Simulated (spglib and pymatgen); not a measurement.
Simulated powder pattern, Fe Kα, λ = 1.93735 Å (kinematic, ideal powder, no thermal factors, no anomalous dispersion; the 14 strongest lines at most, above 1 %, up to 2θ = 90°):

```json
[
 {"2θ (°)": "19.20", "I/Imax (%)": "15"},
 {"2θ (°)": "28.08", "I/Imax (%)": "42"},
 {"2θ (°)": "28.11", "I/Imax (%)": "26"},
 {"2θ (°)": "30.05", "I/Imax (%)": "66"},
 {"2θ (°)": "32.56", "I/Imax (%)": "42"},
 {"2θ (°)": "37.79", "I/Imax (%)": "21"},
 {"2θ (°)": "38.08", "I/Imax (%)": "100"},
 {"2θ (°)": "42.46", "I/Imax (%)": "39"},
 {"2θ (°)": "44.87", "I/Imax (%)": "27"},
 {"2θ (°)": "46.70", "I/Imax (%)": "17"},
 {"2θ (°)": "58.12", "I/Imax (%)": "17"},
 {"2θ (°)": "61.60", "I/Imax (%)": "20"},
 {"2θ (°)": "61.76", "I/Imax (%)": "18"},
 {"2θ (°)": "65.75", "I/Imax (%)": "20"}
]
```

Question: To which candidate does the pattern belong?
A. Tl3BiCl6, P4₂/m (No. 84), a = b = 8.9728 Å, c = 7.5041 Å, α = β = γ = 90.00°
B. Tl2Hg3Te4, C2/c (No. 15), a = 13.2267 Å, b = 7.4964 Å, c = 14.3107 Å, α = γ = 90.00°, β = 116.46°
C. Tl3CoCl5, I4/mcm (No. 140), a = b = 8.3988 Å, c = 14.4174 Å, α = β = γ = 90.00°
D. Tl10Hg3Cl16, I4/m (No. 87), a = b = 8.4600 Å, c = 23.9558 Å, α = β = γ = 90.00°

Answer: D, Tl10Hg3Cl16, I4/m (No. 87), a = b = 8.4600 Å, c = 23.9558 Å, α = β = γ = 90.00°

Other candidates: Tl2Hg3Te4, DFT-relaxed, Materials Project mp-1190100; Tl3CoCl5, DFT-relaxed, Materials Project mp-27333; Tl3BiCl6, DFT-relaxed, Materials Project mp-980659.

Coordinates from mp-573974 of the Materials Project (computed, not measured). (spglib and pymatgen; tolerance 0.01 Å.)
